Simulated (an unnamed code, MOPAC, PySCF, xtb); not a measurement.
Two conformers of C3H8O2 (SMILES COCCO), B3LYP-D3(BJ)/def2-TZVP minima.
Conformer 1 (charge 0, multiplicity 1):
```xyz
13

C      1.92608     0.44640     0.13500
O      0.53148     0.63178     0.24361
C     -0.19514    -0.58447     0.28688
C     -1.66601    -0.23298     0.26797
O     -2.02556     0.45792    -0.91696
H      2.38442     1.43341     0.09949
H      2.32356    -0.10196     0.99822
H      2.18536    -0.10419    -0.77783
H      0.05556    -1.20285    -0.58561
H      0.05290    -1.15000     1.19642
H     -1.90613     0.36282     1.15759
H     -2.26298    -1.14573     0.29737
H     -1.40355     1.18985    -1.01063
```
Conformer 2 (charge 0, multiplicity 1, Z-matrix in Å and degrees):
```
C
H 1 1.0911
H 1 1.0979 2 108.77
O 1 1.4229 2 105.64 3 -118.76
C 4 1.4154 1 114.24 2 160.99
H 5 1.0887 4 106.98 1 -176.91
H 5 1.0954 6 108.75 4 121.67
H 5 1.0966 6 109.07 7 118.27
C 1 1.5190 2 109.53 3 121.02
H 9 1.0919 1 109.55 2 -58.00
H 9 1.0980 10 107.49 1 120.10
O 9 1.4176 10 107.32 11 119.12
H 12 0.9660 9 106.68 10 161.91
```

No zero-point or thermal terms.

Rows in 6-31G* carry no dispersion term and start afresh at each structure (6-31G* with six Cartesian d functions). The state that PM7 reach isn't checked; PM7 holds dispersion and hydrogen-bond terms.

The values were computed with the unnamed code (Gaussian basis) for Hartree–Fock, density functionals and correlated methods; MOPAC for PM7 (differences of heats of formation); PySCF for 6-31G* rows; xtb for the GFN methods. Each number belongs to the level named beside it.

Q: One of these levels gives 0.05 kcal/mol for the electronic energy of conformer 2 less that of conformer 1. Name it.
(A) PM7
(B) BP86/6-31G*
(C) GFN1-xTB
(D) BLYP/def2-TZVPP

A: C, GFN1-xTB. The others give -0.68 (PM7), 1.63 (BLYP/def2-TZVPP), 1.20 (BP86/6-31G*)

The unnamed code is a program for electronic structure.
